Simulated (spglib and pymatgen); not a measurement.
Simulated powder pattern, Co Kα, λ = 1.79026 Å (kinematic, ideal powder, no thermal factors, no anomalous dispersion; the 14 strongest lines at most, above 1 %, up to 2θ = 90°):

| 2θ (°) | I/Imax (%) |
|---|---|
| 17.27 | 54 |
| 29.60 | 50 |
| 29.63 | 100 |
| 30.18 | 61 |
| 31.23 | 72 |
| 39.69 | 21 |
| 42.78 | 37 |
| 47.94 | 21 |
| 48.90 | 25 |
| 52.54 | 33 |
| 53.56 | 27 |
| 55.25 | 32 |
| 59.17 | 25 |
| 75.44 | 19 |

Q: To which candidate does the pattern belong?
(A) CaHfTlF7, Cmcm (No. 63), a = 6.9573 Å, b = 11.3008 Å, c = 8.6044 Å, α = β = γ = 90.00°
(B) RbCaZrF7, Cmcm (No. 63), a = 6.9919 Å, b = 11.3664 Å, c = 8.6623 Å, α = β = γ = 90.00°
(C) ZrTlCdF7, Cmcm (No. 63), a = 6.9436 Å, b = 11.3282 Å, c = 8.6513 Å, α = β = γ = 90.00°
(D) CaZrTlF7, Cmcm (No. 63), a = 7.0075 Å, b = 11.3355 Å, c = 8.6510 Å, α = β = γ = 90.00°

A: D, CaZrTlF7, Cmcm (No. 63), a = 7.0075 Å, b = 11.3355 Å, c = 8.6510 Å, α = β = γ = 90.00°

Other candidates: ZrTlCdF7, DFT-relaxed, Materials Project mp-561423; RbCaZrF7, DFT-relaxed, Materials Project mp-1209261; CaHfTlF7, DFT-relaxed, Materials Project mp-1213969.

Structure: Materials Project mp-1213957, relaxed with DFT. (spglib and pymatgen; tolerance 0.01 Å.)
